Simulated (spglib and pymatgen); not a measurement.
Space group Amm2 (No. 38); a = 5.4801 Å, b = 5.4789 Å, c = 12.3908 Å, α = 90.00°, β = 90.00°, γ = 90.00°

```
atom  site  symmetry       x       y       z
----  ----  --------  ------  ------  ------
Sr      2a       mm2  0.0000  0.0000  0.3586
Sr      2a       mm2  0.0000  0.0000  0.6390
Sr      2b       mm2  0.5000  0.5000  0.6418
La      2b       mm2  0.5000  0.5000  0.3613
Ni      2b       mm2  0.5000  0.5000  0.0028
Ni      2a       mm2  0.0000  0.0000  0.0017
O       8f         1  0.2549  0.2549  0.4968
O       2a       mm2  0.0000  0.0000  0.1586
O       2b       mm2  0.5000  0.5000  0.1672
O       2b       mm2  0.5000  0.5000  0.8415
O       2a       mm2  0.0000  0.0000  0.8400
```

All O atoms are moved by 0.15 Å along [111], the rest is kept.

Which space group has the crystal after this change?

Triclinic, point group 1 (order 1, from 4), Pearson symbol aP14. Sites in one of the equivalent settings:

Space group P1 (No. 1); a = 5.479 Å, b = 5.480 Å, c = 6.774 Å, α = γ = 90.00°, β = 113.85°

```tsv
atom	site	symmetry	x	y	z
Sr	1a	1	0.3586	0.0000	0.7173
Sr	1a	1	0.6390	0.0000	0.2780
Sr	1a	1	0.1418	0.5000	0.2837
La	1a	1	0.8613	0.5000	0.7226
Ni	1a	1	0.5028	0.5000	0.0056
Ni	1a	1	0.0017	0.0000	0.0034
O	1a	1	0.7518	0.2651	0.0142
O	1a	1	0.2419	0.7554	0.0142
O	1a	1	0.7518	0.7554	0.0142
O	1a	1	0.2419	0.2651	0.0142
O	1a	1	0.1586	0.0103	0.3377
O	1a	1	0.6672	0.5103	0.3549
O	1a	1	0.3415	0.5103	0.7036
O	1a	1	0.8400	0.0103	0.7005
```

Coordinates from mp-1218450 of the Materials Project (computed, not measured). By spglib and pymatgen, symprec 0.01 Å.
